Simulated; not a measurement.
# Phonons of LaZnGe in the AlB2 type, part 2 of 2

Question: is the lattice of LaZnGe in the AlB2 type stable, and if so, what are its coupling constant and resistivity?

DFT PBEsol, scalar-relativistic, plane waves, PAW; PAW set soft_1.

So far. Step 3 (Relaxation): The largest force is now zero by symmetry and the largest stress component 0.020 GPa. Step 4 (Relaxing tightly for phonons): The largest force is now zero by symmetry and the largest stress component 0.0019 GPa, small enough for phonons. The relaxed cell has a = 4.236, c = 4.323 Å (conventional setting).

The structure was built from a prototype and need not be the compound's stable phase.

## (5) Phonons by linear response: q 2×2×2, k 4×4×4

Before any scattering is computed, the phonons show whether the structure is a minimum.

input.yaml

```yaml
crystal:
  lattice:
    - [4.2363279448, 2.8133e-06, 0.0]
    - [-2.1181664088, 3.6687662124, 0.0]
    - [0.0, 0.0, 4.3225863856]
  atoms:
    - { symbol: La, position: [0.0, 0.0, 0.0] }
    - { symbol: Ge, position: [0.3333333333, 0.6666666667, 0.5] }
    - { symbol: Zn, position: [0.6666666667, 0.3333333333, 0.5] }
kpoints:
  mp_grid: { grid: [4, 4, 4] }
hamiltonian:
  xc: pbesol
  pseudopotentials: { kind: paw, paw: { folder: soft_1 }, xc_functional: pbe }
scf:
  occupations: { method: methfessel_paxton, width: 0.2 }
output:
  eigenvalues: true
phonons:
  method: dfpt
  qmesh: [2, 2, 2]
  temperatures: { t_max: 1000, t_step: 50 }
  qpath:
    path:
      - [[0.0, 0.0, 0.0], [0.5, 0.0, 0.0], [0.33333333, 0.33333333, 0.0], [0.0, 0.0, 0.0], [0.0, 0.0, 0.5], [0.5, 0.0, 0.5], [0.33333333, 0.33333333, 0.5], [0.0, 0.0, 0.5]]
      - [[0.5, 0.0, 0.5], [0.5, 0.0, 0.0]]
      - [[0.33333333, 0.33333333, 0.5], [0.33333333, 0.33333333, 0.0]]
    npoints: 10
```

Launch:

```sh
dft run input.yaml --threads 4 --pin off --max-ram 12288MiB --backend cpu --events-out ev --progress --plain --runs-dir out
```

Numbers of over 12 decimals in the logs are rounded to 6 here.

What it wrote:

```text
[...]
Crystal: 3 atoms, lattice volume = 67.182 Å³
Basis set: ecut = 420 eV, 1293 PW (Γ), exchange–correlation on 60×60×60 points (8 copies of the dense FFT grid, shifted against one another)
Bands: 23, of which v1, the nominal top of the filled ones, is band 19 counted from 1 (18 counted from 0)
Symmetry: 12 space group operations
k-points: 12 of 64 (time reversal used)
[...]
SCF iter   1: F=—  HF=-13699.044988 eV  |F-HF|=—  |Δ(HF+E_count)|=         —  Δρ=7.61e-2  dr2=4.41e0  ethr=3.10e-3  ⟨swp⟩=4.6  Hψ=1228  notcnv=0
[...]
SCF iter  13: F=-13697.934414 eV  HF=-13697.934414 eV  |F-HF|=3.64e-12  |Δ(HF+E_count)|=    0.00e0  S|Δr|=    0.00e0  Δρ=8.20e-8  dr2=2.46e-12  ethr=1.00e-12  ⟨swp⟩=6.6  Hψ=1320  notcnv=0
SCF 1 converged in 13 iterations: F = -13697.934414 eV  dr2 = 2.46e-12
[...]
phonons: the bands overlap, so this run is a metal and interpolates without the dipole-dipole term. If the crystal is really an insulator or semiconductor, its LO-TO splitting is missing
NSCF: frozen V_eff on 12 k-points
WARN: eigensolver did not converge in 6 slots of this pass, the one above among them; of largest residual over every band (k=3): 1 band(s) unlocked (lowest unlocked band 22, counted from 0; max residual 1.09e-4 eV among the unlocked bands, 1.09e-4 eV over every band); of lowest unlocked band (k=2): band 22
[...]
DFPT response loops at q = (0, 0, 0) (fractional): preconditioner auto → Kerker (q_TF=auto, 2.470 Å⁻¹) (partly filled bands, converged f_vac=0.000); β = 1.00, the filter's whole step (`scf.mixing.beta` (0.50) is not read by the response loops under this deck's `scf.mixing.preconditioner`; to damp them name `kerker` or `kerker_dos`, under which they read `scf.mixing.beta`, and type it under 1.00, their step now; both keys bind the ground state too); Broyden in place of MSR1
[...]
SCF converged after 13 iterations
Stability not checked: this state was not tested for a lower state beside it, because cold or Methfessel-Paxton smearing, or corrected tetrahedra, fill the levels in a way that the test cannot read (fill_not_monotonic; see scf.lower_state_search)
Free energy (F): -13697.934414 eV
[...]
Internal energy: -13697.922538 eV  (E = F + TS)
E sigma→0 (E₀):  -13697.931445 eV
Entropy (-TS):   -0.011875 eV (-3.958 meV/atom)
Fermi energy:    11.148716 eV
[...]
--- Band table (eV; the first three rows and the last of 12) ---
  k-point 0: bands = [... 15 lower, 10.2944, 10.2944, 10.8345, 10.8427, 11.5677, 13.0840, 13.0840, 13.3223]
  k-point 1: bands = [... 15 lower, 8.7216, 10.6607, 10.6607, 11.9589, 12.3611, 12.6798, 12.6798, 13.2388]
  k-point 2: bands = [... 15 lower, 7.4569, 11.1772, 11.1772, 12.3144, 12.3144, 12.7443, 12.8776, 12.8776]
  k-point 11: bands = [... 15 lower, 6.2997, 9.2115, 9.6613, 10.7847, 13.1213, 13.2315, 13.2345, 13.3884]
--- Phonons (Γ-DFPT): 6 representative perturbations + reference (Σ response iterations 19) ---
  ASR residual: 2.247e-4 → 0.000e0 eV/Å²; symmetrization residual: 9.911e-6 eV/Å²
  ASR residual per site (eV/Å²): 1.30e-4 6.58e-6 2.25e-4
  Γ frequencies (cm⁻¹): 0.00 0.00 0.00 73.91 124.08 124.08 139.34 236.86 236.86
--- Phonons (arbitrary-q DFPT): 4 irreducible q on the 2×2×2 mesh ---
  q = [0.0000, 0.0000, 0.0000] (star 1, of the zone-centre solve; hermiticity 2.31e-6, symmetrization 1.34e-7): -0.00 -0.00 0.00 73.91 124.08 124.08 139.34 236.86 236.86
  q = [0.0000, 0.0000, -0.5000] (star 1, 6 solved perturbations in 126 linear systems a pass and spin channel, the states on 30 of 64 k-point pairs; hermiticity 5.90e-7, symmetrization 2.33e-6): -59.72 91.00 91.00 97.20 97.20 112.87 134.06 240.80 240.80
[...]
sum rule: each row above includes the acoustic sum rule's correction from the zone centre's row sums; it moved no ω² by more than (0.97 cm⁻¹)²
  mesh force constants: q→R imaginary residual 1.37e-17; ASR residual 2.247e-4 → 0.000e0 eV/Å²; symmetrization residual 7.105e-15 eV/Å²
  interpolated dispersion: 93 rows × 9 modes
  density of states and harmonic sums: on the 18×18×14 q-mesh, interpolated from the force constants of a 2×2×2 supercell (no non-analytic term)
  largest difference from the sums on the solved wave vectors: F 1.69e-1 eV, S 2.25e-4 and C_V 5.55e-5 eV/K
  zero-point energy: 0.069307 eV/cell   skipped modes (ω ≤ 0): 83, of them read as no rigid motion or as one in doubt: 80 (2.315e-1 modes/cell left out, lowest -59.72 cm⁻¹)   left out of the sums: 2.58e-2 of the cell's modes: C_V's classical limit lies that fraction below 3 k_B per atom; for a crystal, a wire or a layer, F and S can be off by more, and a phonons.interpolated_qmesh denser along its periods is the remedy for the sampling
```

The job ended after 45 s (4 threads of Intel Xeon Platinum 8259CL at 2.50GHz (Skylake/Cascade Lake), shared host; peak memory 0.66 GiB; 2.7 min of CPU time).

Reading the cycles: dr2 is the Hartree energy of the density residual (eV), the measure of convergence; HF is the Harris–Foulkes estimate of the energy, which meets the free energy F at convergence.

This step gave:

| Quantity | Value |
| --- | --- |
| share of imaginary modes in the plain interpolation between solved wavevectors | 0.0282 |
| highest frequency, solved or plainly interpolated | 241.9 cm⁻¹ |

Solved on the 2×2×2 mesh alone; all other wavevectors are interpolated. Phonon branches along the path, in cm⁻¹:

| point | branch 1 | branch 2 | branch 3 | branch 4 | branch 5 | branch 6 | branch 7 | branch 8 | branch 9 |
| --- | --- | --- | --- | --- | --- | --- | --- | --- | --- |
| Γ | 0 | 0 | 0 | 74 | 124 | 124 | 139 | 237 | 237 |
| halfway | 50 | 60 | 74 | 75 | 117 | 128 | 130 | 229 | 240 |
| M | 61 | 70 | 92 | 94 | 105 | 113 | 176 | 203 | 242 |
| halfway | 70 | 73 | 91 | 94 | 106 | 110 | 179 | 202 | 240 |
| K | 80 | 83 | 85 | 88 | 106 | 111 | 191 | 192 | 238 |
| halfway | 58 | 67 | 74 | 80 | 116 | 128 | 133 | 226 | 239 |
| Γ | 0 | 0 | 0 | 74 | 124 | 124 | 139 | 237 | 237 |
| halfway | 29 | 53 | 53 | 76 | 117 | 117 | 140 | 239 | 239 |
| A | -60 | 91 | 91 | 97 | 97 | 113 | 134 | 241 | 241 |
| halfway | -42 | 91 | 94 | 95 | 102 | 110 | 144 | 229 | 238 |
| L | -10 | 84 | 90 | 98 | 101 | 107 | 167 | 212 | 235 |
| halfway | -13 | 85 | 91 | 92 | 104 | 111 | 170 | 202 | 239 |
| H | -14 | 85 | 90 | 96 | 100 | 116 | 184 | 185 | 242 |
| halfway | -38 | 90 | 92 | 94 | 105 | 108 | 148 | 224 | 239 |
| A | -60 | 91 | 91 | 97 | 97 | 113 | 134 | 241 | 241 |
| jump to L | -10 | 84 | 90 | 98 | 101 | 107 | 167 | 212 | 235 |
| halfway | 46 | 82 | 90 | 98 | 100 | 106 | 172 | 208 | 239 |
| M | 61 | 70 | 92 | 94 | 105 | 113 | 176 | 203 | 242 |
| jump to H | -14 | 85 | 90 | 96 | 100 | 116 | 184 | 185 | 242 |
| halfway | 55 | 82 | 93 | 93 | 96 | 115 | 188 | 188 | 240 |
| K | 80 | 83 | 85 | 88 | 106 | 111 | 191 | 192 | 238 |

The phonon branches as a text plot (rows in cm⁻¹):

```
    236 |********************************************************
    223 |   **         *             **         **
    210 |     **     **                ****    *     *****
    198 |       *****                      * **           *     *
    185 |         ***                       *              ******
    173 |      ***   *                   *** **      ******
    160 |     *       *                **      **
    148 |              *             **          *
    135 |*****          *************             ***
    123 |******       *********
    110 |    ***********       **********************************
     97 |      ****             ********************************
     85 |     **  ******       * *   *************   ****  ******
     72 |**********  *********  *                        **    *
     60 |   *****      ***    **                         **   *
     47 |  **           ***   *                         *    *
     35 | *              **  *                         *
     22 |**               ****                        *     *
      9 |*                 **                        *
     -3 |                                                  *
    -16 |                              ********
    -28 |                      *               **
    -41 |                       *    **          *
    -53 |                        ****             ***
         Γ     M    K       Γ     A      L   H      A|L   M|H   K
```

Lowest modes at the softest wavevector of the mesh. Modes at q = (0.000, 0.000, 0.500), with each element's share of the kinetic energy (negative means imaginary):

| mode | frequency (cm⁻¹) | La % | Ge % | Zn % |
| --- | --- | --- | --- | --- |
| 1 | -59.7 | 0 | 27 | 73 |
| 2 | 91.0 | 0 | 53 | 47 |
| 3 | 91.0 | 0 | 53 | 47 |
| 4 | 97.2 | 100 | 0 | 0 |
| 5 | 97.2 | 100 | 0 | 0 |
| 6 | 112.9 | 0 | 73 | 27 |

Displacements in mode 1 (-59.7 cm⁻¹), the largest set to 1, in the home cell:
```
La1  0.00  0.00  0.00
Ge2  0.00  0.00 -0.57
Zn3  0.00  0.00  1.00
```

Displacements in mode 4 (97.2 cm⁻¹), the largest set to 1, in the home cell:
```
La1 1.00 0.00 0.00
Ge2 0.00 0.00 0.00
Zn3 0.00 0.00 0.00
```

Among the solved wavevectors the lowest mode, translations apart, is -59.7 cm⁻¹, imaginary.

## (6) Phonons by linear response: q 3×3×2, k 6×6×6

An imaginary mode on so few k-points may come from the sampling, so the phonons are repeated with another q and k mesh.

Edit input.yaml of step 5 so:

```diff
@@ -10,3 +10,3 @@
 kpoints:
-  mp_grid: { grid: [4, 4, 4] }
+  mp_grid: { grid: [6, 6, 6] }
 hamiltonian:
@@ -20,3 +20,3 @@
   method: dfpt
-  qmesh: [2, 2, 2]
+  qmesh: [3, 3, 2]
   temperatures: { t_max: 1000, t_step: 50 }
```

What it wrote:

```text
[...]
Crystal: 3 atoms, lattice volume = 67.182 Å³
Basis set: ecut = 420 eV, 1293 PW (Γ), exchange–correlation on 60×60×60 points (8 copies of the dense FFT grid, shifted against one another)
Bands: 23, of which v1, the nominal top of the filled ones, is band 19 counted from 1 (18 counted from 0)
Symmetry: 12 space group operations
k-points: 28 of 216 (time reversal used)
[...]
SCF iter   1: F=—  HF=-13699.098913 eV  |F-HF|=—  |Δ(HF+E_count)|=         —  Δρ=7.54e-2  dr2=4.28e0  ethr=3.10e-3  ⟨swp⟩=4.6  Hψ=2835  notcnv=0
[...]
SCF iter  14: F=-13698.012512 eV  HF=-13698.012512 eV  |F-HF|=1.82e-12  |Δ(HF+E_count)|=  7.28e-12  S|Δr|=    0.00e0  Δρ=5.26e-8  dr2=2.02e-12  ethr=1.00e-12  ⟨swp⟩=6.8  Hψ=3328  notcnv=0
SCF 1 converged in 14 iterations: F = -13698.012512 eV  dr2 = 2.02e-12
[...]
SCF converged after 14 iterations
[...]
Free energy (F): -13698.012512 eV
[...]
Internal energy: -13698.013016 eV  (E = F + TS)
E sigma→0 (E₀):  -13698.012638 eV
Entropy (-TS):   0.000504 eV (0.168 meV/atom)
Fermi energy:    11.121447 eV
Step filling:    the computed levels leave a gap of 0.0000 eV = 0.0 smearing widths at the electron count; against every level under it full and every level over it empty, smearing changes F+E_penalty+E_count by +4.754 meV and its σ→0 estimate by +4.628 meV
[...]
--- Band table (eV; the first three rows and the last of 28) ---
  k-point 0: bands = [... 15 lower, 10.2960, 10.2960, 10.8271, 10.8409, 11.5724, 13.0599, 13.0599, 13.2997]
  k-point 1: bands = [... 15 lower, 9.4579, 10.4662, 10.4662, 11.6548, 11.9618, 12.8946, 12.8946, 13.2696]
  k-point 2: bands = [... 15 lower, 8.0823, 10.8924, 10.8924, 12.2668, 12.4404, 12.4404, 12.7357, 13.1242]
  k-point 27: bands = [... 15 lower, 5.7784, 9.1662, 9.8706, 11.0276, 13.1287, 13.2245, 13.2865, 13.3214]
[...]
ASR residual: 1.291e-4 → 0.000e0 eV/Å²; symmetrization residual: 1.128e-5 eV/Å²
  ASR residual per site (eV/Å²): 1.19e-4 7.66e-6 1.29e-4
  Γ frequencies (cm⁻¹): 0.00 0.00 0.00 80.55 129.38 129.38 133.47 241.66 241.66
--- Phonons (arbitrary-q DFPT): 6 irreducible q on the 3×3×2 mesh ---
[...]
interpolated dispersion: 93 rows × 9 modes
[...]
```

Wall time 3.1 min (4 threads); peak memory 1.1 GiB.

Numbers from this step:

```
share of imaginary modes in the plain interpolation between solved wavevectors : 0.0014
highest frequency, solved or plainly interpolated                              : 246.7 cm⁻¹
```

Solved on the 3×3×2 mesh alone; all other wavevectors are interpolated. Phonon branches along the path, in cm⁻¹:

| point | branch 1 | branch 2 | branch 3 | branch 4 | branch 5 | branch 6 | branch 7 | branch 8 | branch 9 |
| --- | --- | --- | --- | --- | --- | --- | --- | --- | --- |
| Γ | 0 | 0 | 0 | 81 | 129 | 129 | 134 | 242 | 242 |
| halfway | 61 | 62 | 83 | 93 | 122 | 125 | 134 | 234 | 243 |
| M | 82 | 92 | 95 | 101 | 102 | 111 | 178 | 208 | 243 |
| halfway | 87 | 93 | 96 | 97 | 109 | 109 | 178 | 203 | 243 |
| K | 91 | 93 | 94 | 98 | 104 | 114 | 185 | 192 | 243 |
| halfway | 68 | 70 | 84 | 98 | 121 | 122 | 137 | 230 | 243 |
| Γ | 0 | 0 | 0 | 81 | 129 | 129 | 134 | 242 | 242 |
| halfway | 52 | 53 | 53 | 81 | 121 | 121 | 138 | 242 | 242 |
| A | -20 | 93 | 93 | 99 | 99 | 116 | 139 | 243 | 243 |
| halfway | 14 | 87 | 94 | 98 | 104 | 117 | 145 | 232 | 241 |
| L | 15 | 91 | 97 | 99 | 104 | 115 | 171 | 213 | 240 |
| halfway | 9 | 90 | 102 | 105 | 109 | 116 | 173 | 204 | 244 |
| H | -2 | 90 | 103 | 114 | 114 | 115 | 185 | 187 | 247 |
| halfway | 16 | 86 | 96 | 99 | 106 | 117 | 148 | 227 | 241 |
| A | -20 | 93 | 93 | 99 | 99 | 116 | 139 | 243 | 243 |
| jump to L | 15 | 91 | 97 | 99 | 104 | 115 | 171 | 213 | 240 |
| halfway | 61 | 89 | 94 | 101 | 107 | 111 | 175 | 211 | 242 |
| M | 82 | 92 | 95 | 101 | 102 | 111 | 178 | 208 | 243 |
| jump to H | -2 | 90 | 103 | 114 | 114 | 115 | 185 | 187 | 247 |
| halfway | 61 | 89 | 103 | 106 | 110 | 114 | 185 | 190 | 245 |
| K | 91 | 93 | 94 | 98 | 104 | 114 | 185 | 192 | 243 |

The phonon branches as a text plot (rows in cm⁻¹):

```
    241 |********************************************************
    230 |   **          *            **          *
    219 |     *       **               **       *
    208 |      ***   *                   **   **     ******
    197 |         ***                      * *                  *
    185 |          *                        *              ******
    174 |      **** **                  **** **      ******
    163 |     *       *                *       *
    152 |              *              *         **
    141 |    *                ********            ***
    130 |****           ******
    119 |   ***    ******     *************************    ******
    108 |     ********           *  **************   ************
     96 |   ************       ** *********   *************    **
     85 |********** ********     *  ***** *********    **********
     74 |    **        * *  *** *                       **    **
     63 |   *           *      *
     52 |  *              *   *                        *     *
     41 | *              *    **
     30 | *               ** *  *                     *     *
     18 |*                 ***       *****      **   *     *
      7 |                   *       *     ** ***
     -4 |                                   *     *
    -15 |                        ***               **
         Γ     M    K       Γ     A      L   H      A|L   M|H   K
```

Lowest modes at the softest wavevector of the mesh. Modes at q = (0.000, 0.000, 0.500), with each element's share of the kinetic energy (negative means imaginary):

| mode | frequency (cm⁻¹) | La % | Ge % | Zn % |
| --- | --- | --- | --- | --- |
| 1 | -20.5 | 0 | 20 | 80 |
| 2 | 92.6 | 0 | 53 | 47 |
| 3 | 92.6 | 0 | 53 | 47 |
| 4 | 98.8 | 100 | 0 | 0 |
| 5 | 98.8 | 100 | 0 | 0 |
| 6 | 116.1 | 0 | 80 | 20 |

Displacements in mode 1 (-20.5 cm⁻¹), the largest set to 1, in the home cell:
```
La1  0.00  0.00  0.00
Ge2  0.00  0.00 -0.47
Zn3  0.00  0.00  1.00
```

Displacements in mode 6 (116.1 cm⁻¹), the largest set to 1, in the home cell:
```
La1 0.00 0.00 0.00
Ge2 0.00 0.00 1.00
Zn3 0.00 0.00 0.52
```

The modes has structure finer than the step of the table below, so its rows give means over 10 cm⁻¹, whole bins alone (the curve runs from -28 to 264 cm⁻¹). Peaks (cm⁻¹: height): Ge 87.7: 0.0697, 115.3: 0.0509, 172.2: 0.0163, 242.0: 0.0894; La 102.4: 0.111; Zn 17.9: 0.0140, 32.6: 0.0178, 113.5: 0.0312, 172.2: 0.0140, 242.0: 0.0892.

Phonopy on the run's constants, 15x15x13 mesh, Gaussian sigma 2.1 cm⁻¹. The modes by wavenumber; means over each step; values in 1/cm⁻¹/cell:

| wavenumber (cm⁻¹) | Ge | La | Zn |
| --- | --- | --- | --- |
| -20 | 7.3e-5 | 0 | 3.1e-4 |
| -10 | 1.5e-4 | 4.1e-6 | 7.4e-4 |
| 0 | 4.1e-5 | 5.1e-5 | 1.2e-4 |
| 10 | 2.3e-4 | 7.6e-4 | 0.00415 |
| 20 | 7.0e-4 | 0.00162 | 0.00861 |
| 30 | 9.4e-4 | 0.00278 | 0.0111 |
| 40 | 0.00121 | 0.00225 | 0.00525 |
| 50 | 0.00193 | 0.00605 | 0.0130 |
| 60 | 0.00248 | 0.00767 | 0.0123 |
| 70 | 0.00513 | 0.0110 | 0.0118 |
| 80 | 0.0226 | 0.0231 | 0.0180 |
| 90 | 0.0479 | 0.0441 | 0.0145 |
| 100 | 0.0179 | 0.0750 | 0.0195 |
| 110 | 0.0317 | 0.0647 | 0.0277 |
| 120 | 0.0241 | 0.0335 | 0.0146 |
| 130 | 0.00503 | 0.00731 | 0.00410 |
| 140 | 0.00713 | 0.0104 | 0.00543 |
| 150 | 0.00660 | 0.00273 | 0.00574 |
| 160 | 0.00837 | 0.00155 | 0.00735 |
| 170 | 0.0128 | 0.00120 | 0.0110 |
| 180 | 0.00654 | 5.5e-4 | 0.00462 |
| 190 | 9.9e-4 | 9.8e-5 | 0.00153 |
| 200 | 0.00463 | 3.9e-4 | 0.00601 |
| 210 | 0.0121 | 8.2e-4 | 0.0129 |
| 220 | 0.0106 | 5.4e-4 | 0.0111 |
| 230 | 0.0103 | 3.0e-4 | 0.0108 |
| 240 | 0.0489 | 0.00119 | 0.0491 |
| 250 | 0.00901 | 3.5e-4 | 0.00870 |

No LO-TO term; unit eigenvectors of the mass-weighted matrix. The modes at Γ (shares of kinetic energy by element, %):

| mode | frequency (cm⁻¹) | symmetry | La % | Ge % | Zn % |
| --- | --- | --- | --- | --- | --- |
| 1 | 0.0 | unnamed | 50 | 26 | 24 |
| 2 | 0.0 | unnamed | 50 | 26 | 24 |
| 3 | 0.0 | unnamed | 50 | 26 | 24 |
| 4 | 80.6 | A2'' | 0 | 41 | 58 |
| 5 | 129.4 | E' | 50 | 26 | 25 |
| 6 | 129.4 | E' | 50 | 26 | 25 |
| 7 | 133.5 | A2'' | 49 | 32 | 18 |
| 8 | 241.7 | E' | 0 | 48 | 52 |
| 9 | 241.7 | E' | 0 | 48 | 52 |

Displacements in mode 4 (80.6 cm⁻¹), the largest set to 1:
```
La1  0.00  0.00 -0.05
Ge2  0.00  0.00 -0.80
Zn3  0.00  0.00  1.00
```

Displacements in mode 8 (241.7 cm⁻¹), the largest set to 1:
```
La1  0.01  0.00  0.00
Ge2 -0.91  0.00  0.00
Zn3  1.00  0.00  0.00
```

Among the solved wavevectors the lowest mode, translations apart, is -20.5 cm⁻¹, imaginary.

## (7) Summary of results

```yaml
phonon_run_of_the_rows_without_a_label_of_their_own: PBEsol, q 3×3×2, k 6×6×6
softest_mode_on_the_q_mesh: -20.5 cm⁻¹ at q = (0, 0, 0.5)
highest_frequency_solved_or_plainly_interpolated: 247 cm⁻¹
```

**Reading.** The lattice is dynamically unstable at this level: a mode at q = (0, 0, 0.5) is imaginary, 20.5i cm⁻¹, so no harmonic coupling constant or resistivity is defined for this structure. These meshes are coarse, and single modes of a metal can move by tens of cm⁻¹ with the k mesh. The mode is weak and these meshes are coarse, so a denser k mesh or another smearing could remove it. The phonon runs are not spin-polarised. The PAW files were made for PBE; under other functionals the run regenerates their frozen core. The structure was built by hand as an ordered model, and its stability against other phases was not tested.

[Logs are printed without paths, hosts, clocks, repeated set-up lines and the standing remarks that a program may print on its own settings, such as how far it seeks lower states.]

[Hosts, paths, dates, database ids (printed as entryN), source tags and the programs' standing remarks are cut or masked in the printed files.]
